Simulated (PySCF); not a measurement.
Be(SeH)(OSiH3) (BeH4OSeSi), SMILES [SeH][Be][O][SiH3].

Coordinates come from a PBE0-D3(BJ)/def2-SVP optimisation. The structure was generated by enumeration; whether it is a known compound was not checked. The values are those of a single conformer.

All values below come from TDA-LC-ωPBE/def2-SVPD in PySCF.

Vertical excitations. Isolated molecule, no solvent.

Computed excitation energies, oscillator strengths and character:
```json
[
 {"state": "S1", "energy (eV)": "5.58", "λ (nm)": "222", "f": "0.009", "main pairs": "HOMO→LUMO 31 %, HOMO→LUMO+4 28 %, HOMO→LUMO+1 26 %"},
 {"state": "S2", "energy (eV)": "6.18", "λ (nm)": "201", "f": "0.074", "main pairs": "HOMO→LUMO 53 %, HOMO→LUMO+1 21 %"},
 {"state": "S3", "energy (eV)": "6.83", "λ (nm)": "182", "f": "0.012", "main pairs": "HOMO→LUMO+11 20 %, HOMO→LUMO+6 18 %, HOMO→LUMO+1 15 %, HOMO→LUMO+4 12 %"},
 {"state": "S4", "energy (eV)": "7.14", "λ (nm)": "174", "f": "0.137", "main pairs": "HOMO→LUMO+3 40 %, HOMO→LUMO+7 29 %, HOMO→LUMO+12 9 %"},
 {"state": "S5", "energy (eV)": "7.56", "λ (nm)": "164", "f": "0.008", "main pairs": "HOMO−1→LUMO 50 %, HOMO−1→LUMO+4 12 %, HOMO−1→LUMO+1 11 %"},
 {"state": "S6", "energy (eV)": "7.74", "λ (nm)": "160", "f": "0.009", "main pairs": "HOMO→LUMO+2 56 %, HOMO−3→LUMO 13 %, HOMO→LUMO+6 9 %"},
 {"state": "S7", "energy (eV)": "7.90", "λ (nm)": "157", "f": "0.005", "main pairs": "HOMO−2→LUMO 41 %, HOMO−2→LUMO+2 17 %, HOMO−1→LUMO 7 %, HOMO−2→LUMO+4 7 %"},
 {"state": "S8", "energy (eV)": "7.94", "λ (nm)": "156", "f": "0.003", "main pairs": "HOMO→LUMO+6 39 %, HOMO−3→LUMO 13 %, HOMO→LUMO+1 13 %, HOMO→LUMO+4 9 %"},
 {"state": "S9", "energy (eV)": "8.03", "λ (nm)": "154", "f": "0.002", "main pairs": "HOMO−3→LUMO 19 %, HOMO→LUMO+2 16 %, HOMO→LUMO+4 13 %, HOMO→LUMO+1 10 %"},
 {"state": "S10", "energy (eV)": "8.27", "λ (nm)": "150", "f": "0.090", "main pairs": "HOMO→LUMO+7 60 %, HOMO→LUMO+3 28 %"},
 {"state": "T1", "energy (eV)": "5.08", "λ (nm)": "244", "f": "0", "main pairs": "HOMO→LUMO 31 %, HOMO→LUMO+4 29 %, HOMO→LUMO+1 19 %"},
 {"state": "T2", "energy (eV)": "5.85", "λ (nm)": "212", "f": "0", "main pairs": "HOMO→LUMO 51 %, HOMO→LUMO+1 16 %, HOMO→LUMO+4 9 %"},
 {"state": "T3", "energy (eV)": "6.23", "λ (nm)": "199", "f": "0", "main pairs": "HOMO→LUMO+3 41 %, HOMO→LUMO+7 29 %, HOMO→LUMO+12 18 %"},
 {"state": "T4", "energy (eV)": "6.53", "λ (nm)": "190", "f": "0", "main pairs": "HOMO→LUMO+1 24 %, HOMO→LUMO+11 22 %, HOMO→LUMO+6 19 %, HOMO→LUMO+9 9 %"}
]
```
Triplets are in the Tamm–Dancoff approximation.
